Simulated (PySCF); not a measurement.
PySCF input for C5H6O2, SMILES C=CO[C@@H]1C=CO1, PBE0/pcSseg-1. Coordinates come from a ωB97X-D3(BJ)/def2-SVP optimisation. The structure was generated by enumeration; whether it is a known compound was not checked. One conformer was computed; it need not be the lowest.

```python
import numpy as np
from pyscf import gto, scf, dft
from pyscf.prop.nmr import rks as nmr

mol = gto.M(
    atom='''
    C    -2.29081672    0.00261786    0.66848766
    C    -1.63745292    1.02737229    0.11796620
    O    -0.31107983    1.07678816   -0.20315964
    C     0.50619173    0.10809862    0.32965568
    C     1.94864382    0.12606682   -0.11593342
    C     1.71362012   -1.09033584   -0.62294531
    O     0.37399315   -1.20807834   -0.31752483
    H    -1.81615900   -0.95853849    0.87784784
    H    -3.35456312    0.11392392    0.88729406
    H    -2.12483156    1.97046349   -0.14642615
    H     0.31646491   -0.02516679    1.40994986
    H     2.78436768    0.81238592   -0.01177213
    H     2.25029816   -1.90566527   -1.11480251
    ''',
    basis='pcSseg-1',
    charge=0,
    spin=0,
    max_memory=1600,
    verbose=3,
)
mf = dft.RKS(mol, xc='pbe0')
mf.grids.level = 3
mf.conv_tol = 1e-10
mf.max_cycle = 100
mf.kernel()
n = nmr.NMR(mf)
n.verbose = 2
n.max_cycle_cphf = 60
sigma = n.kernel()
print('atom   isotropic/ppm   span/ppm')
for i, s in enumerate(sigma):
    w = np.linalg.eigvalsh((s + s.T) / 2)
    print(f'{mol.atom_symbol(i):2s}{i + 1:3d} {w.mean():14.3f} {w[2] - w[0]:11.3f}')
```

Program output:

```
converged SCF energy = -344.052036877102
atom   isotropic/ppm   span/ppm
C   1         87.231     178.140
C   2         26.293     185.979
O   3        156.139     189.039
C   4         78.375      41.251
C   5         71.126     163.109
C   6         17.048     179.097
O   7        125.789     203.499
H   8         26.486       7.038
H   9         26.811       4.138
H  10         24.651       5.123
H  11         25.264       3.650
H  12         25.454       3.112
H  13         24.307       3.341
```

The run converged.

Cost: very roughly 40 core-seconds.
